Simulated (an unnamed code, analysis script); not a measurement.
**MnPt: exchange couplings from spin spirals, by hand**

Solve by hand for the leading couplings of MnPt from a few spiral energies, and test them on the rest.

Method: PBE, PAW (library files), in the unnamed code.

Experimental background.

For MnPt, L1_0 (CuAu-I type) (bulk crystal), “Crystal and magnetic structure of antiferromagnetic Mn2PtPd” (2020, arxiv:2003.11569) quotes earlier work: ordering temperature (Neel temperature) 970 K [literature value quoted for comparison; sample details not given].

## (1) The starting structure

Symmetry: P4/mmm, No. 123, tetragonal system. The conventional cell has a = 2.830 Å, b = 2.830 Å, c = 3.660 Å, α = 90.00°, β = 90.00°, γ = 90.00°. Mn has 8 Pt at 2.71 Å and 4 Mn at 2.83 Å nearest. Nearest to Pt lie 8 Mn at 2.71 Å and 4 Pt at 2.83 Å. Farther neighbours are not listed.

Structure file:

```cif
data_structure
_symmetry_space_group_name_H-M 'P 1'
_symmetry_Int_Tables_number 1
_cell_length_a 2.8300
_cell_length_b 2.8300
_cell_length_c 3.6600
_cell_angle_alpha 90.000
_cell_angle_beta 90.000
_cell_angle_gamma 90.000
_cell_volume 29.31
loop_
_atom_site_label
_atom_site_type_symbol
_atom_site_fract_x
_atom_site_fract_y
_atom_site_fract_z
_atom_site_occupancy
Mn1 Mn 0.00000 0.00000 0.00000 1
Pt2 Pt 0.50000 0.50000 0.50000 1
```

## (2) One of the runs

input.yaml

```yaml
crystal:
  lattice:
    - [2.83, 0.0, 0.0]
    - [0.0, 2.83, 0.0]
    - [0.0, 0.0, 3.66]
  atoms:
    - { symbol: Mn, position: [0.0, 0.0, 0.0], spin: 3.73, spin_axis: [1.0, 0.0, 0.0] }
    - { symbol: Pt, position: [0.5, 0.5, 0.5] }
kpoints:
  mp_grid: { grid: [16, 16, 12] }
hamiltonian:
  xc: pbe
scf:
  occupations: { method: fermi_dirac, width: 0.05 }
  max_iter: 120
  convergence: { dr2_threshold: 1.0e-08 }
basis:
  ecutwfc: 420.0
magnetization:
  noncollinear: true
  spin_spiral: { q: [0.5, 0.5, 0.0] }
checkpoint:
  read: start
```

Run with:

```sh
dft run input.yaml --threads 1 --pin off --max-ram 2560MiB --backend cpu --events-out ev --progress --plain --runs-dir out
```

Numbers of over 12 decimals in the logs are rounded to 6 here.

The program printed:

```text
Warning: checkpoint.read: spin treatment differs: saved collinear, current noncollinear; the saved charge density seeds this run and the saved magnetisation is carried along the axis that this deck's starting moments share; the saved density holds an absolute magnetisation of 4.3e0 μB; saved orbitals and DFT+U occupations are not carried; the saved PAW projector densities are carried along that axis
[...]
E_nonlocal   = 444.909607
  E_hartree    = 1309.827071
  E_xc         = -375.103676
  E_vxc        = -447.827324  (∫ρ·V_xc dr)
  E_paw        = -10756.276954  (= ΣΔE_a)
  E_vpaw       = -590.356435  (= ΣTr[D̂ρ^β])
  E_aug_tail   = 0.000181  (compensation charges beyond the density's cutoff)
  E_ewald      = -4646.545741
  E_smearing   = -0.002421  (= −TS)
  E_closure    = 0.000000  (closes the sum)
  Σ components = -16422.812349   (vs F -16422.812349, Δ=0.00e0)
[key lines of the parts left out:]
SCF converged after 10 iterations
Magnetization: |M| = 3.2217 μB,  M = (+3.2217, -0.0000, +0.0000) μB
Free energy (F): -16422.812349 eV
Fermi energy:    19.869062 eV
```

Run time: 3.6 min. Hardware: 1 thread of Arm Neoverse V2, shared host; peak memory 1.2 GiB.

## (3) The energies

All runs are this input with another q; energies count from q = 0, for the one Mn atom of the cell, with the moments at 90° to the axis. The moment in the atom's sphere stays within 2 % of 3.74 μB.

| q (reciprocal lattice) | E(q) − E(0) (meV) |
| --- | --- |
| (0, 0.125, 0) | -37.85 |
| (0, 0.375, 0) | -193.79 |
| (0, 0.5, 0) | -226.43 |
| (0.125, 0.5, 0) | -231.89 |
| (0.375, 0.5, 0) | -312.42 |
| (0.5, 0.5, 0) | -346.42 |
| (0.375, 0.375, 0) | ? |
| (0.25, 0.25, 0) | -195.01 |
| (0.125, 0.125, 0) | -68.01 |
| (0, 0, 0.333) | -47.11 |
| (0, 0, 0.5) | -66.64 |

Wanted: the energy at q = (0.375, 0.375, 0).

## (4) The model

With E = −Σ J_ij e_i·e_j over ordered pairs of unit vectors, a spiral of cone angle θ has e_i·e_j = cos²θ + sin²θ cos(2π q·n) for atoms a lattice vector n apart. So E(q) − E(0) = sin²θ Σ_shells J_s c_s(q), with c_s(q) = Σ_n [1 − cos(2π q·n)] over the vectors of shell s; here sin²θ = 1.

The nearest 3 shells of Mn: 4 atoms at 2.83 Å, 2 atoms at 3.66 Å and 4 atoms at 4.00 Å.

| q | c_1 | c_2 | c_3 |
| --- | --- | --- | --- |
| (0, 0.125, 0) | 0.586 | 0 | 1.172 |
| (0, 0.375, 0) | 3.414 | 0 | 6.828 |
| (0, 0.5, 0) | 4 | 0 | 8 |
| (0.125, 0.5, 0) | 4.586 | 0 | 6.828 |
| (0.375, 0.5, 0) | 7.414 | 0 | 1.172 |
| (0.5, 0.5, 0) | 8 | 0 | 0 |
| (0.375, 0.375, 0) | 6.828 | 0 | 2 |
| (0.25, 0.25, 0) | 4 | 0 | 4 |
| (0.125, 0.125, 0) | 1.172 | 0 | 2 |
| (0, 0, 0.333) | 0 | 3 | 0 |
| (0, 0, 0.5) | 0 | 4 | 0 |

## (5) Solving for the couplings

3 wavevectors fix 3 couplings:

- 8 J_1 + 0 J_2 + 0 J_3 = -346.42 meV, at q = (0.5, 0.5, 0)
- 4 J_1 + 0 J_2 + 4 J_3 = -195.01 meV, at q = (0.25, 0.25, 0)
- 0 J_1 + 3 J_2 + 0 J_3 = -47.11 meV, at q = (0, 0, 0.333)

The solution is J_1 = -43.3 meV, J_2 = -15.7 meV and J_3 = -5.45 meV. The other points test it:

| q | from the model (meV) | computed (meV) |
| --- | --- | --- |
| (0, 0.125, 0) | -31.75 | -37.85 |
| (0, 0.375, 0) | -185.06 | -193.79 |
| (0, 0.5, 0) | -216.81 | -226.43 |
| (0.125, 0.5, 0) | -235.79 | -231.89 |
| (0.375, 0.5, 0) | -327.44 | -312.42 |
| (0.125, 0.125, 0) | -61.63 | -68.01 |
| (0, 0, 0.5) | -62.81 | -66.64 |

At the withheld point, 6.828 × (-43.3) + 0 × (-15.7) + 2 × (-5.45) = -307 meV.

## (6) An ordering temperature

In mean field, classical unit spins order at k_BT = (2/3) J(q*), where J(q) = J(0) − Σ J_s c_s(q) and q* makes it largest. Here J(0) = 4 × (-43.3) + 2 × (-15.7) + 4 × (-5.45) = -226 meV. On a grid of twelfths the sum Σ J_s c_s is lowest, -409 meV, at q* = (0.5, 0.5, 0.5) (or a point equivalent to it), so J(q*) = 182.8 meV. T = 2 × 182.8 / (3 × 0.08617) = 1414 K.

## (7) What came out

| Property | Result |
| --- | --- |
| predicted at the withheld point | -307 meV |
| computed there | -287 meV |
| J_1 | -43.3 meV |
| J_2 | -15.7 meV |
| J_3 | -5.45 meV |
| mean-field temperature by hand | 1414 K |

The model predicts -307 meV at the withheld point, and the run gave -287 meV, a miss of 5.6 % of the energy range. The points that fix the couplings were chosen among well-conditioned sets, weighing the miss at the visible test points against simple coefficients; there 3 shells miss by up to 15 meV, 4.3 % of the range. No spiral was computed at q*, so the order and the temperature extrapolate the model. A least-squares fit of 3 shells to the points with a result, r.m.s. miss 6.4 meV, gives J_1 = -41.7, J_2 = -16.3 and J_3 = -6.98 meV and 1326 K. Mean field leaves out fluctuations and runs high. No spin–orbit coupling is included. Energies are free energies at a smearing of 0.05 eV, and with partly filled levels differences shift, at times strongly, as the smearing goes to zero.

Comparison with the measured values:

```
                quantity  measured  mean field, by hand
ordering temperature (K)       970       1414 (+45.8 %)
```

Measured values from arxiv:2003.11569 (2020).

**Verdict.** The ordering temperature is off by +45.8 %: a clear miss. Mean-field temperatures run high for given couplings and spin length. No cell relaxation is part of this session.

[Logs and program files are shortened in this print: banners, set-up blocks, solver, clock and traceback lines can be left out without a mark of their own.]

[Logs are printed without paths, hosts, clocks, repeated set-up lines and the standing remarks that a program may print on its own settings, such as how far it seeks lower states.]

[Hosts, paths, dates, database ids (printed as entryN), source tags and the programs' standing remarks are cut or masked in the printed files.]
